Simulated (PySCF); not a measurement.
Gas-phase reaction: WO2F2 + H2O + 2 F ⇌ WOF4 + H2O2

Computed with PySCF and rigid-rotor harmonic-oscillator thermochemistry at 1 bar. † marks an energy on the PBE0/def2-TZVP geometry and frequencies. Open shells (unrestricted): F (multiplicity 2); the rest are closed-shell singlets. Spin-orbit splitting is ignored; it lowers the true energy and changes the entropy of F. W: scalar-relativistic def2 core potential, no spin-orbit coupling. WO2F2: computed as isolated molecules; such fragments, hydroxides, amides, oligomers or adducts are transient or little studied in the gas.

HF/def2-TZVP† gives ΔH°(298 K) = -202 kJ.

### Question
What do ωB97X-V/def2-TZVP†, PBE0/def2-QZVP†, M06-2X/def2-TZVP† give?

### Answer
ωB97X-V/def2-TZVP†: -487 kJ; PBE0/def2-QZVP†: -469 kJ; M06-2X/def2-TZVP†: -469 kJ. For scale, ΔH°(298 K) is -202 kJ at this level, -485 kJ at ωB97M-V/def2-TZVP†, and runs from -819 to -202 kJ over the 18 levels computed.
